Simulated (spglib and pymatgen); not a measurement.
Space group P2/c (No. 13); a = 7.622 Å, b = 5.337 Å, c = 11.357 Å, α = γ = 90.00°, β = 104.50°

```tsv
atom	site	symmetry	x	y	z
Dy	2e	2	0.0000	0.7376	0.2500
Dy	4g	1	0.2025	0.1874	0.0776
Dy	2f	2	0.5000	0.6825	0.2500
W	4g	1	0.2784	0.2537	0.3865
O	4g	1	0.0625	0.0388	0.3962
O	4g	1	0.1488	0.5242	0.4301
O	4g	1	0.2139	0.4624	0.2284
O	4g	1	0.2897	0.0148	0.7717
O	4g	1	0.3660	0.1523	0.5482
O	4g	1	0.4899	0.3587	0.1126
```

Q: Generate every atomic position in the conventional cell.

A: 36 atoms, in fractional coordinates:

```
atom       x       y       z
----  ------  ------  ------
Dy    0.0000  0.2624  0.7500
Dy    0.0000  0.7376  0.2500
Dy    0.2025  0.1874  0.0776
Dy    0.2025  0.8126  0.5776
Dy    0.7975  0.1874  0.4224
Dy    0.7975  0.8126  0.9224
Dy    0.5000  0.3175  0.7500
Dy    0.5000  0.6825  0.2500
W     0.2784  0.2537  0.3865
W     0.2784  0.7463  0.8865
W     0.7216  0.2537  0.1135
W     0.7216  0.7463  0.6135
O     0.0625  0.0388  0.3962
O     0.0625  0.9612  0.8962
O     0.9375  0.0388  0.1038
O     0.9375  0.9612  0.6038
O     0.1488  0.4758  0.9301
O     0.1488  0.5242  0.4301
O     0.8512  0.4758  0.5699
O     0.8512  0.5242  0.0699
O     0.2139  0.4624  0.2284
O     0.2139  0.5376  0.7284
O     0.7861  0.4624  0.2716
O     0.7861  0.5376  0.7716
O     0.2897  0.0148  0.7717
O     0.2897  0.9852  0.2717
O     0.7103  0.0148  0.7283
O     0.7103  0.9852  0.2283
O     0.3660  0.1523  0.5482
O     0.3660  0.8477  0.0482
O     0.6340  0.1523  0.9518
O     0.6340  0.8477  0.4518
O     0.4899  0.3587  0.1126
O     0.4899  0.6413  0.6126
O     0.5101  0.3587  0.3874
O     0.5101  0.6413  0.8874
```

Structure: Materials Project mp-770559, relaxed with DFT. (spglib and pymatgen; tolerance 0.01 Å.)
